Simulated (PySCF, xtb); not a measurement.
NaH, SMILES [NaH].

GFN2-xTB in xtb 6.7.1 at its own geometry gives an orbital gap of 3.93 eV and a dipole moment of 6.21 D.

Coordinates come from a B3LYP-D3(BJ)/def2-TZVPD optimisation.

Question: What does PySCF with PBE/def2-TZVPD give? (Estimate from the structure and the level; the computed values follow.)

Answer: gap 2.44 eV (levels -4.25 and -1.80 eV), dipole 5.70 D.
